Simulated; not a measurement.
```yaml
crystal:
  lattice:
    - [4.37794, 0.00000, 0.00000]
    - [-2.18897, 3.79141, 0.00000]
    - [0.00000, 0.00000, 7.21886]
  atoms:
    - { symbol: As, position: [0.33333, 0.66667, 0.22175] }
    - { symbol: As, position: [0.66667, 0.33333, 0.77825] }
    - { symbol: Cd, position: [0.00000, 0.00000, 0.00000] }
    - { symbol: Cd, position: [0.33333, 0.66667, 0.62643] }
    - { symbol: Cd, position: [0.66667, 0.33333, 0.37357] }
```

Write the same structure as an XYZ file.


```xyz
5
Lattice="4.3779 0.0000 0.0000 -2.1890 3.7914 0.0000 0.0000 0.0000 7.2189" Properties=species:S:1:pos:R:3 pbc="T T T"
As     0.0000     2.5276     1.6008
As     2.1890     1.2638     5.6181
Cd     0.0000     0.0000     0.0000
Cd     0.0000     2.5276     4.5221
Cd     2.1890     1.2638     2.6967
```

Cell and atoms are relaxed ones (PBE, not spin-polarised, no dispersion term). These elements were put into this structure type; it need not be a real phase. By spglib and pymatgen, symprec 0.01 Å.
